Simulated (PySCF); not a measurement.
Gas-phase reaction: GeF2 + 2 Cl2 ⇌ GeCl2 + 2 ClF

Method: PySCF energies plus ideal-gas RRHO corrections (1 bar). † marks an energy on the PBE0/def2-TZVP geometry and frequencies; other levels use their own. CCSD(T) freezes the core. All species are closed-shell singlets. Ge: all electrons, no relativistic terms. CCSD(T) isn't extrapolated to the basis-set limit.

PBE/def2-SVP gives ΔH°(298 K) = 220 kJ.

Task: What do ωB97M-V/def2-TZVP†, HF/def2-TZVP†, CCSD(T)/def2-SVP† give?

Result: ωB97M-V/def2-TZVP†: 244 kJ; HF/def2-TZVP†: 254 kJ; CCSD(T)/def2-SVP†: 236 kJ. For scale, ΔH°(298 K) is 220 kJ at this level, 244 kJ at ωB97M-V/def2-TZVP†, and runs from 216 to 258 kJ over the 20 levels computed († marks an energy on the PBE0/def2-TZVP geometry).
